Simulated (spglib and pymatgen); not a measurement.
**MoBr3: one structure**

```
CELL_PARAMETERS angstrom
      7.52590     0.00000     0.00000
     -3.76295     6.51762     0.00000
      0.00000     0.00000     6.04707
ATOMIC_POSITIONS crystal
  Mo 0.00000 0.00000 0.00000
  Mo 0.00000 0.00000 0.50000
  Br 0.28134 0.28134 0.75000
  Br 0.71866 0.71866 0.25000
  Br 0.00000 0.28134 0.25000
  Br 0.00000 0.71866 0.75000
  Br 0.71866 0.00000 0.75000
  Br 0.28134 0.00000 0.25000
```

Problem. Compute the reciprocal basis b1, b2, b3 (a_i·b_j = 2π δ_ij).

Solution. rows in 1/Å:
```
0.8349  0.4820  0.0000
0.0000  0.9640  0.0000
0.0000  0.0000  1.0390
```

Zone volume 0.8363 Å⁻³.

Problem. Reduce the Γ-centred 7×7×7 Monkhorst–Pack mesh by symmetry and time reversal: how many points are left?

Solution. 32 of 343.

The structure is the DFT-relaxed one (GGA, GGA+U or r2SCAN) of Materials Project entry mp-1205355. (spglib and pymatgen; tolerance 0.01 Å.)
